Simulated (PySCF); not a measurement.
Gas-phase reaction: 4 CHF2 = 3 F2 + H2 + 2 C2HF

Energies from PySCF (xtb for GFN2), thermal terms from the rigid-rotor harmonic-oscillator model, ideal gas at 1 bar. † marks an energy on the PBE0/def2-TZVP geometry and frequencies; other levels use their own. 6-31G* has spherical d functions here. Open shells (unrestricted): CHF2 (multiplicity 2); the rest are closed-shell singlets. GFN2 has no spin-polarisation term. CHF2: computed as isolated molecules; such fragments, hydroxides, amides, oligomers or adducts are transient or little studied in the gas. The harmonic model lacks anharmonicity and excited electronic states, which grow with temperature; levels with a mode under 35 cm⁻¹ are left out.

| level | ΔE electronic, kJ | ΔH°(298 K), kJ | ΔS°(298 K), J/K | ΔG°(1000 K), kJ |
|---|---|---|---|---|
| BLYP/def2-TZVP† | 1166 | 1133 | 171 | 943 |
| GFN2-xTB | 772 | 740 | 181 | 541 |
| HF/6-31G* | 1604 | 1565 | 165 | 1380 |
| HF/def2-TZVP† | 1617 | 1583 | 171 | 1394 |
| PBE/def2-TZVP† | 1225 | 1192 | 171 | 1002 |
| r2SCAN/def2-TZVP† | 1339 | 1306 | 171 | 1116 |
| ωB97X-V/def2-TZVP† | 1298 | 1264 | 171 | 1075 |
ΔH° is lowest at GFN2-xTB and highest at HF/def2-TZVP†. No reference value is set beside these.
